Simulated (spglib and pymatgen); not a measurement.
Space group Pm-3m (No. 221); a = 4.1260 Å, b = 4.1260 Å, c = 4.1260 Å, α = 90.00°, β = 90.00°, γ = 90.00°

```tsv
atom	site	symmetry	x	y	z
Tm	1a	m-3m	0.0000	0.0000	0.0000
Rh	3c	4/mm.m	0.0000	0.5000	0.5000
C	1b	m-3m	0.5000	0.5000	0.5000
```

List the strongest reflections for Cu Kα radiation (λ = 1.54184 Å).

Simulated powder pattern, Cu Kα, λ = 1.54184 Å (kinematic, ideal powder, no thermal factors, no anomalous dispersion; the 30 strongest lines at most, above 1 %, up to 2θ = 90°):

```
2θ (°)  I/Imax (%)          hkl
------  ----------  -----------
21.54          3.1        (100)
30.64          6.4        (110)
37.76          100        (111)
43.89           53        (200)
49.39          2.2        (210)
54.47          2.8        (211)
63.80           33        (220)
68.18          1.2  (221)+(300)
72.43          1.2        (310)
76.59           37        (311)
80.67           11        (222)
88.71          1.5        (321)
```

The structure is the DFT-relaxed one (GGA, GGA+U or r2SCAN) of Materials Project entry mp-10714. Worked out with spglib and pymatgen to 0.01 Å.
